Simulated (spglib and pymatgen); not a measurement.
An unreduced description of a crystal follows.

```xyz
18
Lattice="0.0000 0.0000 -4.1010 8.8588 0.0000 4.1010 13.2882 -7.6719 0.0000" Properties=species:S:1:pos:R:3 pbc="T T T"
Ga     8.1473    -3.2133     0.4212
Ga     5.1747    -1.1170    -1.6293
Ga    15.8786    -5.1662     2.4717
Ga     2.9196    -1.1170     0.4212
Ga    12.5767    -6.6925     0.4212
Ga    11.4492    -4.7396    -1.6293
Ni    11.9172    -2.4057     2.4717
Ni    16.3465    -7.5001    -1.6293
Ni     9.1940    -3.9779    -1.6293
Ni    20.2501    -7.2167     2.4717
Ni    10.6305    -3.3215     0.4212
Ni     6.9619    -2.6892    -1.6293
Ni     6.8121    -1.1170     0.4212
Ni    13.6233    -5.9279    -1.6293
Ni    15.0598    -6.5843     0.4212
Pr    18.2164    -6.2315     0.4212
Pr     9.3577    -1.1170     2.4717
Pr    13.7871    -3.6743     0.4212
```

Determine the space group and list the independent atoms.

Hexagonal, point group -6m2, Pearson symbol hP18; the primitive cell holds 18 atoms. Sites, in one of the equivalent choices of origin:

Space group P-62m (No. 189); a = 8.8588 Å, b = 8.8588 Å, c = 4.1010 Å, α = 90.00°, β = 90.00°, γ = 120.00°

| atom | site | symmetry | x | y | z |
|---|---|---|---|---|---|
| Pr | 2d | -6.. | 0.3333 | 0.6667 | 0.5000 |
| Pr | 1a | -62m | 0.0000 | 0.0000 | 0.0000 |
| Ga | 3g | m2m | 0.7267 | 0.7267 | 0.5000 |
| Ga | 3f | m2m | 0.0000 | 0.5278 | 0.0000 |
| Ni | 6j | m.. | 0.1680 | 0.3729 | 0.0000 |
| Ni | 3g | m2m | 0.2874 | 0.2874 | 0.5000 |

Structure: Materials Project mp-1220050, relaxed with DFT. Worked out with spglib and pymatgen to 0.01 Å.
